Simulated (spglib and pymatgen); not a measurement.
RbCr3S5: one structure

Space group C2/m (No. 12); a = 19.578 Å, b = 3.533 Å, c = 12.219 Å, α = γ = 90.00°, β = 122.87°

```csv
atom,site,symmetry,x,y,z
Rb,4i,m,0.2540,0.0000,0.1672
Cr,4i,m,0.0179,0.0000,0.7710
Cr,4i,m,0.1648,0.0000,0.3894
Cr,2b,2/m,0.0000,0.5000,0.0000
Cr,2d,2/m,0.0000,0.5000,0.5000
S,4i,m,0.4078,0.0000,0.0804
S,4i,m,0.0746,0.5000,0.3917
S,4i,m,0.0731,0.0000,0.1519
S,4i,m,0.0803,0.0000,0.6509
S,4i,m,0.2569,0.0000,0.6164
```

Question: List the spots of the zero-order Laue zone for the beam along [011].

Answer: one of each Friedel pair, out to 0.68 1/Å (kinematic intensities, thin crystal, no double diffraction; above 0.5 % of the strongest):

```tsv
hkl	g (1/Å)	d (Å)	I (%)
200	0.122	8.222	27
400	0.243	4.111	100
1 1 -1	0.295	3.393	8.8
1 -1 1	0.316	3.166	25
600	0.365	2.741	91
3 -1 1	0.377	2.652	59
5 1 -1	0.387	2.583	3.1
5 -1 1	0.463	2.161	5.8
7 1 -1	0.475	2.104	18
800	0.487	2.055	14
2 2 -2	0.589	1.696	1.6
4 2 -2	0.605	1.653	1.0
2 -2 2	0.632	1.583	12
6 2 -2	0.644	1.553	3.1
11 1 -1	0.683	1.464	33
4 -2 2	0.685	1.460	13
```

Structure: Materials Project mp-616544, relaxed with DFT. Analysis: spglib and pymatgen, 0.01 Å.
